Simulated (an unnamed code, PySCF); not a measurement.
The pair A = PH3 (SMILES P) (first 4 atoms), B = C2H3N (SMILES CC#N); geometry from B3LYP-D3(BJ)/def2-TZVP.
(charge 0, multiplicity 1):
```json
[
 {"atom": "P", "x (Å)": "0.2291", "y (Å)": "0.8945", "z (Å)": "0.1740"},
 {"atom": "H", "x (Å)": "-0.2617", "y (Å)": "-0.3941", "z (Å)": "-0.1452"},
 {"atom": "H", "x (Å)": "-1.0594", "y (Å)": "1.4454", "z (Å)": "0.3732"},
 {"atom": "H", "x (Å)": "0.3133", "y (Å)": "1.3127", "z (Å)": "-1.1792"},
 {"atom": "C", "x (Å)": "1.2611", "y (Å)": "0.3046", "z (Å)": "3.8788"},
 {"atom": "C", "x (Å)": "-0.0528", "y (Å)": "-0.1578", "z (Å)": "3.4639"},
 {"atom": "N", "x (Å)": "-1.0896", "y (Å)": "-0.5190", "z (Å)": "3.1228"},
 {"atom": "H", "x (Å)": "1.8574", "y (Å)": "-0.5325", "z (Å)": "4.2423"},
 {"atom": "H", "x (Å)": "1.7677", "y (Å)": "0.7614", "z (Å)": "3.0280"},
 {"atom": "H", "x (Å)": "1.1661", "y (Å)": "1.0424", "z (Å)": "4.6758"}
]
```

Rows in 6-31G* carry no dispersion term and start afresh at each structure (6-31G* with six Cartesian d functions). MP2/6-31G* freezes PySCF's default core.

Programs: the unnamed code with Gaussian orbitals; PySCF for 6-31G* rows. Values without a source in brackets are computed.

Total energies (hartree), monomers frozen at their geometry in the pair:

| structure | HF/aug-cc-pV(D+d)Z | B3LYP/def2-TZVPPD | MP2/6-31G* |
|---|---|---|---|
| AB | -474.4219079 | -475.9904308 | -474.8917903 |
| A in the pair's basis | -342.4778469 | -343.1778237 | -342.5523148 |
| B in the pair's basis | -131.9437007 | -132.8117021 | -132.3373499 |
| A | -342.4776694 | -343.1777443 | -342.5516809 |
| B | -131.9436022 | -132.8116438 | -132.3362858 |

Problem. Work out the interaction energy without and with the counterpoise correction, and the superposition error, for each level.

Solution. 
E(AB) − E(A) − E(B), times 627.509 kcal/mol, with the monomers in their own basis and then in the pair's basis:
- HF/aug-cc-pV(D+d)Z: -0.40 uncorrected, -0.23 corrected; the monomers gain 0.17 kcal/mol from borrowed functions
- B3LYP/def2-TZVPPD: -0.65 uncorrected, -0.57 corrected; the monomers gain 0.09 kcal/mol from borrowed functions
- MP2/6-31G*: -2.40 uncorrected, -1.33 corrected; the monomers gain 1.07 kcal/mol from borrowed functions
